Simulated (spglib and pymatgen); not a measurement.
An unreduced description of a crystal follows.

```cif
data_O8S2ScTl
_chemical_formula_sum 'O8 S2 Sc1 Tl1'
_space_group_name_H-M_alt 'P 1'
_space_group_IT_number 1
_cell_length_a 5.05375
_cell_length_b 12.37190
_cell_length_c 10.09867
_cell_angle_alpha 72.230
_cell_angle_beta 120.029
_cell_angle_gamma 52.213
loop_
_space_group_symop_operation_xyz
  'x, y, z'
loop_
_atom_site_label
_atom_site_type_symbol
_atom_site_fract_x
_atom_site_fract_y
_atom_site_fract_z
_atom_site_occupancy
O1 O 0.57321 0.91094 0.17616 1
O2 O 0.64744 0.60665 0.70717 1
O3 O 0.38742 0.14987 0.16395 1
O4 O 0.32694 0.51225 0.10347 1
O5 O 0.36494 0.97629 0.33753 1
O6 O 0.21732 0.33867 0.27705 1
O7 O 0.76124 0.88189 0.73383 1
O8 O 0.66188 0.57760 0.26484 1
S1 S 0.49468 0.57760 0.09764 1
S2 S 0.74041 0.91094 0.34336 1
Sc1 Sc 0.61755 0.24427 0.22050 1
Tl1 Tl 0.11755 0.24427 0.72050 1
```

What is the symmetry of this crystal? Give space group, standard cell and sites.

Trigonal, point group 32, Pearson symbol hP12; the primitive cell holds 12 atoms. Sites, in one of the equivalent choices of origin:

Space group P321 (No. 150); a = b = 5.054 Å, c = 8.743 Å, α = β = 90.00°, γ = 120.00°

```json
[
 {"atom": "Sc", "site": "1a", "symmetry": "32.", "x": "0.0000", "y": "0.0000", "z": "0.0000"},
 {"atom": "Tl", "site": "1b", "symmetry": "32.", "x": "0.0000", "y": "0.0000", "z": "0.5000"},
 {"atom": "S", "site": "2d", "symmetry": "3..", "x": "0.3333", "y": "0.6667", "z": "0.2105"},
 {"atom": "O", "site": "6g", "symmetry": "1", "x": "0.0944", "y": "0.3624", "z": "0.1510"},
 {"atom": "O", "site": "2d", "symmetry": "3..", "x": "0.3333", "y": "0.6667", "z": "0.3777"}
]
```

The structure is the DFT-relaxed one (GGA, GGA+U or r2SCAN) of Materials Project entry mp-1208994. By spglib and pymatgen, symprec 0.01 Å.
